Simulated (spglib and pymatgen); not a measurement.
The cell below is in an arbitrary setting: basis, origin, orientation and order of atoms are not standard.

```cif
data_Al2Gd4Ge4
_chemical_formula_sum 'Al2 Gd4 Ge4'
_space_group_name_H-M_alt 'P 1'
_space_group_IT_number 1
_cell_length_a 10.32739
_cell_length_b 9.64859
_cell_length_c 5.89754
_cell_angle_alpha 118.080
_cell_angle_beta 28.888
_cell_angle_gamma 102.225
loop_
_space_group_symop_operation_xyz
  'x, y, z'
loop_
_atom_site_label
_atom_site_type_symbol
_atom_site_fract_x
_atom_site_fract_y
_atom_site_fract_z
_atom_site_occupancy
Al1 Al 0.02890 0.12364 0.42810 1
Al2 Al 0.85544 0.62364 0.77502 1
Gd1 Gd 0.31445 0.22652 0.56694 1
Gd2 Gd 0.56989 0.52076 0.63618 1
Gd3 Gd 0.07407 0.72652 0.04770 1
Gd4 Gd 0.81027 0.02076 0.15542 1
Ge1 Ge 0.20971 0.37182 0.34088 1
Ge2 Ge 0.45267 0.87182 0.85496 1
Ge3 Ge 0.67463 0.37546 0.86224 1
Ge4 Ge 0.43167 0.87546 0.34816 1
```

Q: What is the symmetry of this crystal? Give space group, standard cell and sites.

A: Monoclinic, point group 2/m, Pearson symbol mS20; the primitive cell holds 10 atoms. Sites, in one of the equivalent choices of origin:

Space group C2/c (No. 15); a = 10.327 Å, b = 5.698 Å, c = 7.786 Å, α = γ = 90.00°, β = 105.21°

```csv
atom,site,symmetry,x,y,z
Gd,8f,1,0.3550,0.1298,0.3529
Al,4e,2,0.0000,0.1633,0.2500
Ge,8f,1,0.3628,0.3715,0.0018
```

The structure is the DFT-relaxed one (GGA, GGA+U or r2SCAN) of Materials Project entry mp-20816. Analysis: spglib and pymatgen, 0.01 Å.
